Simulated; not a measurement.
**Mg on Rh(100): change of the work function**

Wanted: Δφ(θ) for Mg/Rh(100), starting from the bridge site.

Calculated with an electronic-structure code; plane-wave DFT, PBE, built-in PAW, in the first sound run; inputs show where later runs differ.

### Step 1. Set-up

The cell holds 4 atoms: 4 Rh. Cell: a = 2.687 Å, b = 2.687 Å, c = 23.700 Å, α = 90.0°, β = 90.0°, γ = 90.0°. Vacuum lies along c.

### Step 2. The clean slab

The bare slab comes first, as the zero from which every change is counted. The two lowest layers are held at bulk places and the upper ones relax. The dipole correction removes the false field that a one-sided slab makes across the periodic vacuum, so each face gets a flat vacuum level of its own.

Contents of input.yaml:

```yaml
crystal:
  lattice:
    - [2.6870057685, 0.0, 0.0]
    - [0.0, 2.6870057685, 0.0]
    - [0.0, 0.0, 23.7]
  atoms:
    - { symbol: Rh, position: [0.5, 0.5, 0.3797468354] }
    - { symbol: Rh, position: [0.0, 0.0, 0.4599156118] }
    - { symbol: Rh, position: [0.5, 0.5, 0.5400843882] }
    - { symbol: Rh, position: [0.0, 0.0, 0.6202531646] }
kpoints:
  mp_grid: { grid: [11, 11, 1] }
hamiltonian:
  xc: pbe
scf:
  occupations: { method: fermi_dirac, width: 0.1 }
  convergence: { dr2_threshold: 1.0e-08 }
efield:
  axis: 3
  dipole_correction: true
  ramp_position: 0.97
  ramp_width: 0.06
relax:
  f_tol: 0.02
  max_steps: 60
  constraints: [{ sites: [0, 1] }]
output:
  write_potential: true
  write_density: true
  volumetric_format: npy
```

Run with:

```sh
$ dft run input.yaml --threads 4 --pin off --max-ram 12288MiB --backend cpu --events-out ev --progress --plain --runs-dir out
```

Numbers of over 12 decimals in the logs are rounded to 6 here.

The program printed:

```text
Engine: dft, aarch64-unknown-linux-gnu
Pseudopotentials: kind: paw
Pseudopotential: Rh, paw, valence charge 17, recommended cutoff 420 eV (normal), Rh.paw
Functional definition: PBE
  parameter kappa = 0.804
  parameter beta = 0.066725
  exchange = pbe_x(kappa = kappa, mu = beta*pi^2/3)
  correlation = pbe_c(beta = beta)
Crystal: 4 atoms, lattice volume = 171.114 Å³
Basis set: ecut = 420 eV, 3379 PW (Γ), exchange–correlation on 36×36×320 points (8 copies of the dense FFT grid, shifted against one another)
Bands: 41, of which v1, the nominal top of the filled ones, is band 34 counted from 1 (33 counted from 0)
Symmetry: 8 space group operations
k-points: 21 of 121
Non-local potential: Rh, projectors of the file, l = 0: 3, l = 1: 2, l = 2: 2, l = 3: 1
PAW form: soft (Blöchl's): semilocal exchange-correlation on the pseudo side does not see the compensation charge
PAW one-centre angular grid: Rh, 590 points (default); XC on 64 Gauss nodes
Initial density: superposition of atomic densities (neutral atoms: chi_scale 0, normalization atom), corrected by the library's trained network
Initial wavefunctions: pseudopotential atomic-orbital guess
Functional: x = pbe(κ = 0.804, μ = 0.219515), c = pbe(β = 0.066725)
SCF iter   1: F=—  HF=-25609.461178 eV  |F-HF|=—  |Δ(HF+E_count)|=         —  Δρ=5.36e-3  dr2=1.89e-1  ethr=1.77e-3  p=0.000 e·Å  D=3.74e-14 V/Å  ΔV_dip=-0.00 eV  dr2_dipole=5.35e-7  V_vac-E_F(+/−)=4.75/4.75 eV  ⟨swp⟩=8.4  Hψ=4094  notcnv=0
efield: sawtooth ramp at fractional position 0.9700 (set: `efield.ramp_position`, or a place that a band, a saddle search or an elastic batch's reference lends), width 0.0600; the density the first Hamiltonian is built on has a dipole p = 0.000 e·Å; the dipole correction subtracts the counter field D = 3.74e-14 V/Å, which shifts the + side's vacuum level by -0.00 eV against the − side's; the planar-averaged density in the ramp window peaks in size at 4.1e-6 e/Å³
preconditioner: auto → LDOS  [metal: Δε(μ)=0.017 eV  Ē_g=5.319 eV  σ=0.100 eV  W_gap=0.04  n_scr=20 (ndim 8)  ℏωp=17.0 eV  f_vac=0.612  D(μ)=7.33/eV (n_scr^D=64)  β→1.0]
SCF iter   2: F=—  HF=-25609.456799 eV  |F-HF|=—  |Δ(HF+E_count)|=   4.38e-3  Δρ=4.02e-3  dr2=2.59e-2  ethr=2.77e-4  p=-0.000 e·Å  D=-7.10e-6 V/Å  ΔV_dip=0.00 eV  dr2_dipole=1.09e-5  V_vac-E_F(+/−)=5.08/5.08 eV  ⟨swp⟩=2.5  Hψ=1346  notcnv=0  defer=3
SCF iter   3: F=—  HF=-25609.454057 eV  |F-HF|=—  |Δ(HF+E_count)|=   2.74e-3  Δρ=1.22e-3  dr2=6.46e-3  ethr=3.81e-5  p=0.000 e·Å  D=5.46e-5 V/Å  ΔV_dip=-0.00 eV  dr2_dipole=4.89e-6  V_vac-E_F(+/−)=5.02/5.02 eV  ⟨swp⟩=2.2  Hψ=1457  notcnv=0  defer=3
SCF iter   4: F=—  HF=-25609.453579 eV  |F-HF|=—  |Δ(HF+E_count)|=   4.78e-4  Δρ=6.30e-4  dr2=8.42e-4  ethr=9.50e-6  p=0.000 e·Å  D=3.39e-5 V/Å  ΔV_dip=-0.00 eV  dr2_dipole=1.01e-7  V_vac-E_F(+/−)=5.04/5.04 eV  ⟨swp⟩=2.1  Hψ=1202  notcnv=0  defer=3
SCF iter   5: F=—  HF=-25609.453496 eV  |F-HF|=—  |Δ(HF+E_count)|=   8.32e-5  Δρ=1.44e-4  dr2=9.57e-5  ethr=1.24e-6  p=0.000 e·Å  D=8.08e-6 V/Å  ΔV_dip=-0.00 eV  dr2_dipole=2.71e-8  V_vac-E_F(+/−)=5.06/5.06 eV  ⟨swp⟩=1.9  Hψ=1072  notcnv=0  defer=3
SCF iter   6: F=—  HF=-25609.453321 eV  |F-HF|=—  |Δ(HF+E_count)|=   1.75e-4  Δρ=2.57e-5  dr2=1.74e-6  ethr=1.41e-7  p=0.000 e·Å  D=7.75e-6 V/Å  ΔV_dip=-0.00 eV  dr2_dipole=1.74e-9  V_vac-E_F(+/−)=5.07/5.07 eV  ⟨swp⟩=2.5  Hψ=1418  notcnv=0  defer=3
SCF iter   7: F=—  HF=-25609.453332 eV  |F-HF|=—  |Δ(HF+E_count)|=   1.16e-5  Δρ=1.18e-5  dr2=3.96e-7  ethr=2.56e-9  p=0.000 e·Å  D=1.26e-6 V/Å  ΔV_dip=-0.00 eV  dr2_dipole=3.22e-10  V_vac-E_F(+/−)=5.07/5.07 eV  ⟨swp⟩=2.7  Hψ=1640  notcnv=0  defer=3
SCF iter   8: F=—  HF=-25609.453333 eV  |F-HF|=—  |Δ(HF+E_count)|=   4.34e-8  Δρ=7.31e-6  dr2=1.16e-7  ethr=5.82e-10  p=-0.000 e·Å  D=-9.79e-9 V/Å  ΔV_dip=0.00 eV  dr2_dipole=2.85e-10  V_vac-E_F(+/−)=5.07/5.07 eV  ⟨swp⟩=2.2  Hψ=1262  notcnv=0  defer=3
SCF iter   9: F=-25609.453333 eV  HF=-25609.453333 eV  |F-HF|=8.78e-8  |Δ(HF+E_count)|=   2.78e-7  Δρ=2.17e-6  dr2=5.74e-9  ethr=1.47e-11  p=-0.000 e·Å  D=-7.25e-8 V/Å  ΔV_dip=0.00 eV  dr2_dipole=2.17e-11  V_vac-E_F(+/−)=5.07/5.07 eV  ⟨swp⟩=8.8  Hψ=6773  notcnv=0
SCF 1 converged in 9 iterations: F = -25609.453333 eV  dr2 = 5.74e-9
  greatest PAW one-centre occupation: 1.000 electrons in one spin orbital (limit 2), on the Rh atom at site 1 (counted from 0), in its partial waves of l = 0
relax step   1: F+E_penalty+E_count = -25609.45333289 eV  Δ(F+E_penalty+E_count) = +0.000e0 eV  max|allowed force component| = 4.393e-1 eV/Å  Δτ_max = 0.0000 Å  (9 SCF iters, accepted)
Initial density: handed on by an earlier stage of this run
Initial wavefunctions: those handed on with the density
iter 1 solved again at ethr=7.22e-6 eV; its pass at ethr=3.10e-3 eV (dr2=4.91e-3 eV) is discarded
SCF iter   1: F=—  HF=-25609.462162 eV  |F-HF|=—  |Δ(HF+E_count)|=         —  Δρ=2.89e-3  dr2=4.86e-3  ethr=7.22e-6  p=-0.000 e·Å  D=-3.26e-8 V/Å  ΔV_dip=0.00 eV  dr2_dipole=1.77e-4  V_vac-E_F(+/−)=5.07/5.07 eV  ⟨swp⟩=3.0  Hψ=3017  notcnv=0  defer=3
efield: sawtooth ramp at fractional position 0.9700 (set: `efield.ramp_position`, or a place that a band, a saddle search or an elastic batch's reference lends), width 0.0600; the density the first Hamiltonian is built on has a dipole p = -0.000 e·Å; the dipole correction subtracts the counter field D = -3.26e-8 V/Å, which shifts the + side's vacuum level by +0.00 eV against the − side's; the planar-averaged density in the ramp window peaks in size at 3.8e-6 e/Å³
preconditioner: auto → LDOS  [metal: Δε(μ)=0.012 eV  Ē_g=5.344 eV  σ=0.100 eV  W_gap=0.03  n_scr=20 (ndim 8)  ℏωp=17.0 eV  f_vac=0.613  D(μ)=7.46/eV (n_scr^D=64)  β→1.0]
SCF iter   2: F=—  HF=-25609.461932 eV  |F-HF|=—  |Δ(HF+E_count)|=   2.30e-4  Δρ=1.04e-3  dr2=1.49e-3  ethr=7.15e-6  p=0.000 e·Å  D=4.44e-4 V/Å  ΔV_dip=-0.01 eV  dr2_dipole=2.01e-4  V_vac-E_F(+/−)=5.07/5.08 eV  ⟨swp⟩=2.1  Hψ=1483  notcnv=0  defer=3
SCF iter   3: F=—  HF=-25609.461612 eV  |F-HF|=—  |Δ(HF+E_count)|=   3.20e-4  Δρ=3.57e-4  dr2=2.40e-4  ethr=2.20e-6  p=-0.000 e·Å  D=-1.22e-4 V/Å  ΔV_dip=0.00 eV  dr2_dipole=2.70e-6  V_vac-E_F(+/−)=5.08/5.08 eV  ⟨swp⟩=2.4  Hψ=1608  notcnv=0  defer=3
SCF iter   4: F=—  HF=-25609.461569 eV  |F-HF|=—  |Δ(HF+E_count)|=   4.31e-5  Δρ=1.14e-4  dr2=2.92e-5  ethr=3.53e-7  p=-0.000 e·Å  D=-4.28e-5 V/Å  ΔV_dip=0.00 eV  dr2_dipole=9.93e-7  V_vac-E_F(+/−)=5.08/5.08 eV  ⟨swp⟩=3.1  Hψ=1609  notcnv=0  defer=3
SCF iter   5: F=—  HF=-25609.461369 eV  |F-HF|=—  |Δ(HF+E_count)|=   2.00e-4  Δρ=3.54e-5  dr2=5.10e-6  ethr=4.29e-8  p=-0.000 e·Å  D=-2.63e-5 V/Å  ΔV_dip=0.00 eV  dr2_dipole=9.48e-7  V_vac-E_F(+/−)=5.08/5.08 eV  ⟨swp⟩=2.0  Hψ=1243  notcnv=0  defer=3
SCF iter   6: F=—  HF=-25609.461368 eV  |F-HF|=—  |Δ(HF+E_count)|=   6.71e-7  Δρ=1.77e-5  dr2=9.94e-7  ethr=7.51e-9  p=-0.000 e·Å  D=-6.20e-5 V/Å  ΔV_dip=0.00 eV  dr2_dipole=7.95e-8  V_vac-E_F(+/−)=5.08/5.08 eV  ⟨swp⟩=1.9  Hψ=1093  notcnv=0  defer=3
SCF iter   7: F=—  HF=-25609.461369 eV  |F-HF|=—  |Δ(HF+E_count)|=   3.59e-7  Δρ=4.74e-6  dr2=3.86e-8  ethr=1.46e-9  p=-0.000 e·Å  D=-5.99e-5 V/Å  ΔV_dip=0.00 eV  dr2_dipole=6.78e-9  V_vac-E_F(+/−)=5.08/5.08 eV  ⟨swp⟩=2.0  Hψ=1216  notcnv=0  defer=3
SCF iter   8: F=-25609.461369 eV  HF=-25609.461369 eV  |F-HF|=8.40e-9  |Δ(HF+E_count)|=   8.58e-8  Δρ=1.30e-6  dr2=3.53e-9  ethr=1.47e-11  p=-0.000 e·Å  D=-6.02e-5 V/Å  ΔV_dip=0.00 eV  dr2_dipole=1.14e-9  V_vac-E_F(+/−)=5.08/5.08 eV  ⟨swp⟩=10.2  Hψ=6554  notcnv=0
SCF 2 converged in 8 iterations: F = -25609.461369 eV  dr2 = 3.53e-9
  greatest PAW one-centre occupation: 1.000 electrons in one spin orbital (limit 2), on the Rh atom at site 2 (counted from 0), in its partial waves of l = 0
relax step   2: F+E_penalty+E_count = -25609.46136891 eV  Δ(F+E_penalty+E_count) = -8.036e-3 eV  max|allowed force component| = 5.857e-2 eV/Å  Δτ_max = 0.0433 Å  (8 SCF iters, accepted)
SCF iter   1: F=—  HF=-25609.461745 eV  |F-HF|=—  |Δ(HF+E_count)|=         —  Δρ=4.46e-4  dr2=4.41e-4  ethr=1.60e-6  p=-0.000 e·Å  D=-6.02e-5 V/Å  ΔV_dip=0.00 eV  dr2_dipole=1.00e-4  V_vac-E_F(+/−)=5.08/5.08 eV  ⟨swp⟩=3.0  Hψ=1925  notcnv=0  defer=3
efield: sawtooth ramp at fractional position 0.9700 (set: `efield.ramp_position`, or a place that a band, a saddle search or an elastic batch's reference lends), width 0.0600; the density the first Hamiltonian is built on has a dipole p = -0.000 e·Å; the dipole correction subtracts the counter field D = -6.02e-5 V/Å, which shifts the + side's vacuum level by +0.00 eV against the − side's; the planar-averaged density in the ramp window peaks in size at 5.8e-6 e/Å³
preconditioner: auto → LDOS  [metal: Δε(μ)=0.010 eV  Ē_g=5.347 eV  σ=0.100 eV  W_gap=0.03  n_scr=20 (ndim 8)  ℏωp=17.0 eV  f_vac=0.613  D(μ)=7.47/eV (n_scr^D=64)  β→1.0]
SCF iter   2: F=—  HF=-25609.461723 eV  |F-HF|=—  |Δ(HF+E_count)|=   2.23e-5  Δρ=1.85e-4  dr2=7.46e-5  ethr=6.48e-7  p=-0.000 e·Å  D=-1.23e-4 V/Å  ΔV_dip=0.00 eV  dr2_dipole=1.68e-5  V_vac-E_F(+/−)=5.08/5.08 eV  ⟨swp⟩=2.4  Hψ=1557  notcnv=0  defer=3
SCF iter   3: F=—  HF=-25609.461520 eV  |F-HF|=—  |Δ(HF+E_count)|=   2.03e-4  Δρ=1.25e-4  dr2=3.07e-5  ethr=1.10e-7  p=0.000 e·Å  D=3.18e-5 V/Å  ΔV_dip=-0.00 eV  dr2_dipole=3.39e-6  V_vac-E_F(+/−)=5.08/5.08 eV  ⟨swp⟩=2.3  Hψ=1592  notcnv=0  defer=3
SCF iter   4: F=—  HF=-25609.461515 eV  |F-HF|=—  |Δ(HF+E_count)|=   4.79e-6  Δρ=1.79e-5  dr2=1.46e-6  ethr=4.52e-8  p=-0.000 e·Å  D=-3.97e-5 V/Å  ΔV_dip=0.00 eV  dr2_dipole=1.87e-7  V_vac-E_F(+/−)=5.08/5.08 eV  ⟨swp⟩=2.7  Hψ=1583  notcnv=0  defer=3
SCF iter   5: F=—  HF=-25609.461519 eV  |F-HF|=—  |Δ(HF+E_count)|=   4.22e-6  Δρ=7.86e-6  dr2=2.20e-7  ethr=2.15e-9  p=-0.000 e·Å  D=-4.05e-5 V/Å  ΔV_dip=0.00 eV  dr2_dipole=2.74e-8  V_vac-E_F(+/−)=5.08/5.08 eV  ⟨swp⟩=2.3  Hψ=1302  notcnv=0  defer=3
SCF iter   6: F=—  HF=-25609.461519 eV  |F-HF|=—  |Δ(HF+E_count)|=   2.11e-7  Δρ=2.81e-6  dr2=1.90e-8  ethr=3.24e-10  p=-0.000 e·Å  D=-3.81e-5 V/Å  ΔV_dip=0.00 eV  dr2_dipole=8.35e-10  V_vac-E_F(+/−)=5.08/5.08 eV  ⟨swp⟩=1.7  Hψ=949  notcnv=0  defer=3
SCF iter   7: F=-25609.461519 eV  HF=-25609.461519 eV  |F-HF|=2.01e-8  |Δ(HF+E_count)|=   3.43e-8  Δρ=7.15e-7  dr2=1.03e-9  ethr=1.47e-11  p=-0.000 e·Å  D=-4.02e-5 V/Å  ΔV_dip=0.00 eV  dr2_dipole=9.73e-11  V_vac-E_F(+/−)=5.08/5.08 eV  ⟨swp⟩=9.8  Hψ=6183  notcnv=0
SCF 3 converged in 7 iterations: F = -25609.461519 eV  dr2 = 1.03e-9
relax step   3: F+E_penalty+E_count = -25609.46151941 eV  Δ(F+E_penalty+E_count) = -1.505e-4 eV  max|allowed force component| = 2.386e-3 eV/Å  Δτ_max = 0.0061 Å  (7 SCF iters, accepted)
NSCF: frozen V_eff on 21 k-points
the band table was solved once a step of the walk had ended and its energy, with any forces and stress, was formed, with the checks that follow a solve (4338 applications of the Hamiltonian). They found nothing against the state; the energy, forces and stress were not computed again (output.eigenvalues in the input reference)
WARN: The input density's exchange-correlation potential varies sharply where the density is thin. Do not read a vacuum level from v_tot or v_xc, or from such a field of the output density. On a cell that repeats whose density bears no net charge and no dipole along the vacuum's axis use v_es (v_loc + v_h of the components); under efield.dipole_correction with no amplitude use v_es + v_field, which holds any external [...]
SCF converged after 7 iterations
Free energy (F): -25609.461519 eV
Harris-Foulkes:  -25609.461519 eV  (|F-HF|=2.01e-8)
Internal energy: -25609.218558 eV  (E = F + TS)
E sigma→0 (E₀):  -25609.340039 eV
Entropy (-TS):   -0.242961 eV (-60.740 meV/atom)
Fermi energy:    3.753340 eV
Dipole field:    D = -0.000055 V/Å  (p = -0.000052 e·Å, saw-weighted, corrected)
Work function:   Φ+ = 5.0815 eV   Φ− = 5.0802 eV
Levels:          The Fermi level and band energies are counted from a zero that moves with the ramp; work functions are not
--- Per-component energies (eV) ---
  E_band       = -1583.092138
  E_kinetic    = 2289.335412
  E_local      = -113677.756512  (includes V_loc(G=0)·N_el)
  E_nonlocal   = 1422.982818
  E_hartree    = 55289.134095
  E_xc         = -883.759157
  E_vxc        = -1108.912309  (∫ρ·V_xc dr)
  E_paw        = -14349.314849  (= ΣΔE_a)
  E_vpaw       = -1087.017074  (= ΣTr[D̂ρ^β])
  E_aug_tail   = 0.003422  (compensation charges beyond the density's cutoff)
  E_efield     = 0.000000  (sawtooth field / dipole correction)
  E_vefield    = 0.000034  (∫n·V_field dr)
  E_ewald      = 44300.156213
  E_smearing   = -0.242961  (= −TS)
  E_closure    = 0.000000  (closes the sum)
  Σ components = -25609.461519   (vs F -25609.461519, Δ=0.00e0)
--- Forces (eV/Å), atoms counted from 1 ---
  atom   1  Rh     0.00000000     0.00000000     0.26151397
  atom   2  Rh    -0.00000000     0.00000000    -0.26388080
  atom   3  Rh     0.00000000     0.00000000    -0.00004654
  atom   4  Rh    -0.00000000     0.00000000     0.00238590
  max |Σ_I F_I| component: 2.75e-5 eV/Å
--- Band table (eV; the first three rows and the last of 21) ---
  k-point 0: bands = [... 30 lower, 2.6734, 3.0200, 3.5388, 3.6270, 3.6270, 4.2154, 4.3945, 4.5109, ... 3 higher]
  k-point 1: bands = [... 30 lower, 2.9924, 3.0524, 3.1327, 3.1341, 3.8928, 3.9016, 4.0223, 4.2761, ... 3 higher]
  k-point 2: bands = [... 30 lower, 2.6348, 2.8037, 2.8736, 2.8891, 3.7546, 3.7865, 4.0882, 4.2613, ... 3 higher]
  k-point 20: bands = [... 30 lower, 3.9801, 4.0259, 4.4934, 4.6185, 5.0385, 5.1238, 7.8759, 8.8148, ... 3 higher]
--- Relaxed structure (3 steps of the walk, 3 accepted, 0 SCFs on fresh bases) ---
  F+E_penalty+E_count = -25609.46151941 eV   max|allowed force component| = 2.386e-3 eV/Å
  atoms:
    - { symbol: Rh, position: [0.500000, 0.500000, 0.3797468354] }
    - { symbol: Rh, position: [0.0, 0.0, 0.4599156118] }
    - { symbol: Rh, position: [0.500000, 0.500000, 0.541654] }
    - { symbol: Rh, position: [0, 0.0, 0.620251] }
```

Run time: 9.2 s. Hardware: 4 threads of Arm Neoverse V2, shared host; peak memory 0.48 GiB; 36 s of CPU time.

Step by step:

```
step  energy less that of the first step (eV)  largest force component (eV/Å)
   1                                   0.0000                          0.4393
   2                                  -0.0080                          0.0586
   3                                  -0.0082                          0.0024
```

Forces are held to the 8 operations that the run works with; a distortion that breaks them can't arise in this run.

The atoms that moved most (Å):

```
atom     dx     dy     dz  length
 Rh3  0.000  0.000  0.037   0.037
```

Final coordinates:

```xyz
4
Lattice="2.6870 0.0000 0.0000 0.0000 2.6870 0.0000 0.0000 0.0000 23.7000" Properties=species:S:1:pos:R:3
Rh    1.3435    1.3435    9.0000
Rh    0.0000    0.0000   10.9000
Rh    1.3435    1.3435   12.8372
Rh    0.0000    0.0000   14.6999
```

This step gave:

```
energy at zero smearing   : -25609.3400 eV
work function, upper face : 5.081 eV
dipole along the normal   : -5.15e-5 e·Å
```

Running mean over 1.9 Å of the planar mean; the ramp of the sawtooth is left out. The electron's electrostatic potential energy less the Fermi level by z:

```
z (Å)  electron's electrostatic potential energy less the Fermi level (eV)
  3.0                                                                 5.08
  3.5                                                                 5.08
  4.0                                                                 5.08
  4.5                                                                 5.08
  5.0                                                                 5.08
  5.5                                                                 5.07
  6.0                                                                 5.03
  6.5                                                                 4.90
  7.0                                                                 4.39
  7.5                                                                 2.21
  8.0                                                                -3.58
  8.5                                                                -9.80
  9.0                                                                -12.4
  9.5                                                                -12.8
 10.0                                                                -13.0
 10.5                                                                -13.1
 11.0                                                                -13.1
 11.5                                                                -12.8
 12.0                                                                -12.7
 12.5                                                                -13.0
 13.0                                                                -13.3
 13.5                                                                -13.5
 14.0                                                                -13.4
 14.5                                                                -12.9
 15.0                                                                -11.4
 15.5                                                                -6.35
 16.0                                                                0.297
 16.5                                                                 3.88
 17.0                                                                 4.77
 17.5                                                                 5.00
 18.0                                                                 5.06
 18.5                                                                 5.07
 19.0                                                                 5.08
 19.5                                                                 5.08
 20.0                                                                 5.08
 20.5                                                                 5.08
```

The relaxation took 3 steps and lowered the energy by 0.0082 eV; the largest force on the free atoms ends at 0.0024 eV/Å.

The work function of the upper face is 5.08 eV.

(Continued in part 2 of 4.)

[Logs are printed without paths, hosts, clocks, repeated set-up lines and the standing remarks that a program may print on its own settings, such as how far it seeks lower states.]

[Hosts, paths, dates, database ids (printed as entryN), source tags and the programs' standing remarks are cut or masked in the printed files.]

[Maps of the electrostatic potential energy from the program leave out the sawtooth potential of an applied field or a dipole correction, so their vacuum need not be flat; planar profiles and work functions include it.]
